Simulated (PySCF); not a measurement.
Lewis adducts of Ga(CH3)3. Isolated molecules, 0 K electronic values unless said otherwise. One relaxed conformer stands for each flexible species; it need not be the lowest. Strings in code marks are SMILES.

The four lowest singlet excitations (Tamm–Dancoff). Method: M06-2X/def2-TZVP // PBE0-D3(BJ)/def2-SVP (PySCF 2.14.0). Excitations are Tamm–Dancoff values on a coarser integration grid. The basis has no diffuse functions, so Rydberg states are missing or too high.

```
state  energy (eV)  wavelength (nm)  oscillator strength
-----  -----------  ---------------  -------------------
S1            4.78              259                0.046
S2            4.89              254                0.002
S3            5.26              236                0.002
S4            5.43              228                0.000
```

Problem. Name which member gives these states.
A. `COC`
B. [Ga(CH3)3(H2O)]
C. [Ga(CH3)3(CO)]
D. [Ga(CH3)3(pyridine)]

Solution. D, [Ga(CH3)3(pyridine)]
